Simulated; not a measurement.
C3H4O, SMILES `C1[C@@H]2O[C@H]12` (charge 0, multiplicity 1).

These are PBE/cc-pVTZ // B3LYP-D3(BJ)/def2-TZVP in values and carry that method's errors.

Input for the program:
```yaml
crystal:
  periodic: [false, false, false]
  atoms:
    - { symbol: C, position_ang: [0.853222, 0.001601, 0.223469] }
    - { symbol: C, position_ang: [-0.423478, 0.708313, -0.120349] }
    - { symbol: O, position_ang: [-1.256597, 0.021966, 0.8442] }
    - { symbol: C, position_ang: [-0.428516, -0.709665, -0.090953] }
    - { symbol: H, position_ang: [1.616973, -0.017128, -0.549045] }
    - { symbol: H, position_ang: [1.206552, 0.021639, 1.250655] }
    - { symbol: H, position_ang: [-0.778867, 1.453198, -0.80939] }
    - { symbol: H, position_ang: [-0.78929, -1.479923, -0.748586] }
basis:
  gaussian: { orbitals: cc-pVTZ }
hamiltonian:
  xc: pbe
```

Output:

```
Functional definition: PBE
899 factors; their error is unknown
mean field evaluation 1: about -5207.6910 eV, gradient 5.8e1 eV
mean field evaluation 2: about -5196.8435 eV, gradient 8.9e1 eV
mean field evaluation 4: about -5215.2796 eV, gradient 1.1e1 eV
mean field evaluation 8: about -5215.4808 eV, gradient 1.6e-1 eV
mean field evaluation 16: about -5215.4560 eV, gradient 5.1e-5 eV
mean field -5215.45600432 eV, -191.6644729959 hartree, gradient 5.1e-5 eV, S^2 0.000000; 0 other end points of the search recorded, 0 dependent functions left out
reference -5215.45603595 eV, -191.6644741580 hartree; 15, 15 occupied and 161, 161 virtual orbitals, 899 factors
Total energy: -5215.45603595 eV, -191.6644741580 hartree
```
